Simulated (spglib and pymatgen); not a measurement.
# Co₅SbO₈ in R-3m

```cif
data_Co15O24Sb3
_chemical_formula_sum 'Co15 Sb3 O24'
_space_group_name_H-M_alt 'R-3m :H'
_space_group_IT_number 166
_space_group_name_Hall '-R 3 2"'
_cell_length_a 5.87797
_cell_length_b 5.87797
_cell_length_c 15.07080
_cell_angle_alpha 90.000
_cell_angle_beta 90.000
_cell_angle_gamma 120.000
loop_
_atom_site_label
_atom_site_type_symbol
_atom_site_symmetry_multiplicity
_atom_site_Wyckoff_symbol
_atom_site_fract_x
_atom_site_fract_y
_atom_site_fract_z
_atom_site_occupancy
Co1 Co 6 c 0.00000 0.00000 0.36341 1
Co2 Co 9 d 0.50000 0.50000 0.50000 1
Sb1 Sb 3 a 0.00000 0.00000 0.00000 1
O1 O 18 h 0.15572 0.31143 0.08045 1
O2 O 6 c 0.00000 0.00000 0.23727 1
```

Decompose the zone-centre vibrations into irreducible representations and say which are IR or Raman active.

Point group -3m, 14 atoms in the primitive cell, 42 modes. Γ = 4A1g + A2g + 5Eg + 2A1u + 7A2u + 9Eu. Acoustic: A2u + Eu. IR active: 6A2u + 8Eu. Raman active: 4A1g + 5Eg. Silent: A2g + 2A1u. (Labels as in phonopy's character tables, standard setting.)

Structure: Materials Project mp-33332, relaxed with DFT. By spglib and pymatgen, symprec 0.01 Å.
